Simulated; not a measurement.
**Convergence test for PbCClO2 (P1, 10 atoms in the cell)**

```
CELL_PARAMETERS angstrom
      2.97055    -2.93570     0.00000
      2.97055     2.93570     0.00000
     -0.85911     0.00000     9.38195
ATOMIC_POSITIONS crystal
  C  0.35848 0.63729 0.50180
  C  0.63279 0.36619 0.49603
  Cl 0.27060 0.27578 0.11686
  Cl 0.72677 0.72332 0.88290
  O  0.32536 0.78767 0.38724
  O  0.21795 0.67278 0.61202
  O  0.67399 0.21156 0.61174
  O  0.78656 0.32592 0.38887
  Pb 0.77287 0.77275 0.22360
  Pb 0.23463 0.22674 0.77895
```

Method: PBEsol, default PAW files made with PBE (plane waves).

The starting cell comes from a database of published, mostly measured structures (it also holds non-ambient and calculated ones), without a prior relaxation at this level. Its atoms were displaced at random from the sites of space group no. 12. Spin-orbit coupling is off. In the base run, forces exceed 1 eV/Å. The program's pressure includes its estimate of the finite-basis (Pulay) stress.

Held fixed: kpoints.mp_grid.grid = 6 6 3; hamiltonian.xc = pbesol; hamiltonian.pseudopotentials = {kind: paw} (the program's default PAW files); scf.occupations.method = fermi_dirac; scf.occupations.width = 0.05 eV.

ΔF is the free energy per atom less that of the last row (840 eV).

The first pressure column holds the program's estimate of the finite-basis (Pulay) stress, which hides part of the cutoff error; the other is without it.

| basis.ecutwfc | ΔF (meV/atom) | pressure (GPa) | largest force (eV/Å) | gap on the mesh (eV) | pressure at a fixed set of plane waves (GPa) | plane waves | iterations |
|---|---|---|---|---|---|---|---|
| 170 eV | 8998.9 | -7.03 | 3.705 | 2.877 | -272.60 | 823 | 10 |
| 210 eV | 3096.8 | -3.64 | 1.789 | 2.944 | -117.83 | 1101 | 10 |
| 250 eV | 1024.7 | -0.16 | 2.805 | 2.780 | -47.96 | 1483 | 9 |
| 295 eV | [?] | -0.39 | 3.288 | 2.812 | -16.26 | 1867 | 9 |
| 335 eV | 76.3 | -0.98 | 3.300 | 2.812 | -6.35 | 2275 | 9 |
| 380 eV | 17.0 | -1.11 | 3.251 | 2.804 | -2.58 | 2751 | 9 |
| 420 eV | [?] | -1.11 | 3.231 | 2.803 | -1.51 | 3169 | 9 |
| 485 eV | 0.94 | -1.11 | 3.225 | 2.803 | -1.14 | 3969 | 9 |
| 545 eV | 0.68 | -1.11 | 3.223 | 2.803 | -1.13 | 4691 | 9 |
| 630 eV | 0.33 | -1.12 | 3.222 | 2.803 | -1.13 | 5863 | 9 |
| 735 eV | 0.15 | -1.12 | 3.221 | 2.803 | -1.13 | 7397 | 9 |
| 840 eV | 0.00 | -1.12 | 3.220 | 2.803 | -1.13 | 8995 | 9 |

Fill in the missing entries.


- 295 eV, ΔF (meV/atom): 268.4
- 420 eV, ΔF (meV/atom): 4.2

Keys are those of the program.
